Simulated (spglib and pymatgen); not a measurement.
Simulated powder pattern, Cu Kα, λ = 1.54184 Å (kinematic, ideal powder, no thermal factors, no anomalous dispersion; the 14 strongest lines at most, above 1 %, up to 2θ = 90°):

| 2θ (°) | I/Imax (%) |
|---|---|
| 27.27 | 86 |
| 31.59 | 100 |
| 45.29 | 74 |
| 53.67 | 45 |
| 56.26 | 26 |
| 65.97 | 12 |
| 72.78 | 18 |
| 74.99 | 33 |
| 83.64 | 26 |

Q: Pick the candidate that matches the pattern.
A. WS2, P-6m2 (No. 187), a = b = 3.1835 Å, c = 16.9506 Å, α = β = 90.00°, γ = 120.00°
B. YbO, Fm-3m (No. 225), a = b = c = 4.7491 Å, α = β = γ = 90.00°
C. Yb3S4, Pnma (No. 62), a = 14.0370 Å, b = 4.1030 Å, c = 11.6234 Å, α = β = γ = 90.00°
D. YbS, Fm-3m (No. 225), a = b = c = 5.6638 Å, α = β = γ = 90.00°

A: D, YbS, Fm-3m (No. 225), a = b = c = 5.6638 Å, α = β = γ = 90.00°

Other candidates: YbO, DFT-relaxed, Materials Project mp-1216; Yb3S4, DFT-relaxed, Materials Project mp-540678; WS2, DFT-relaxed, Materials Project mp-1023937.

Coordinates from mp-1820 of the Materials Project (computed, not measured). Analysis: spglib and pymatgen, 0.01 Å.
